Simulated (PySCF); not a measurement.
Gas-phase reaction: In2O + NO + 4 Cl → 2 InCl2 + NO2

Computed with PySCF and rigid-rotor harmonic-oscillator thermochemistry at 1 bar. † marks an energy on the PBE0/def2-TZVP geometry and frequencies. CCSD(T) freezes the core. Open shells (unrestricted): NO (multiplicity 2, electronic degeneracy 4), Cl (multiplicity 2, electronic degeneracy 6), InCl2 (multiplicity 2), NO2 (multiplicity 2); the rest are closed-shell singlets. Spin-orbit splitting is ignored; it lowers the true energy and changes the entropy of NO, Cl. B3LYP is the form with VWN-RPA correlation. In: scalar-relativistic def2 core potential, no spin-orbit coupling. InCl2: computed as isolated molecules; such fragments, hydroxides, amides, oligomers or adducts are transient or little studied in the gas. CCSD(T) isn't extrapolated to the basis-set limit; its ΔH°(298 K) is -683.1 kJ in def2-SVP and -727.4 kJ in def2-TZVPP. The harmonic model lacks anharmonicity and excited electronic states, which grow with temperature; levels with a mode under 35 cm⁻¹ are left out. Soft modes under 120 cm⁻¹ make the harmonic entropy rough for In2O, InCl2.

ΔH° and ΔS° at 298 K: B3LYP/def2-TZVP† -756 kJ, -321 J/K; BLYP/def2-TZVP† -763 kJ, -321 J/K; CCSD(T)/def2-SVP† -683 kJ, -321 J/K; M06-2X/def2-TZVP† -831 kJ, -321 J/K.

Q: With the heat capacities included, give log10 K (1 bar) at 500, 600, 1400, 1600, 2500 K from B3LYP/def2-TZVP†, BLYP/def2-TZVP†, CCSD(T)/def2-SVP†, M06-2X/def2-TZVP†.

A: 
| T (K) | B3LYP/def2-TZVP† | BLYP/def2-TZVP† | CCSD(T)/def2-SVP† | M06-2X/def2-TZVP† |
|---|---|---|---|---|
| 500 | 62.1 | 62.8 | 54.5 | 69.9 |
| 600 | 48.8 | 49.5 | 42.5 | 55.4 |
| 1400 | 10.8 | 11.1 | 8.1 | 13.6 |
| 1600 | 7.2 | 7.4 | 4.8 | 9.7 |
| 2500 | -1.9 | -1.8 | -3.4 | -0.3 |
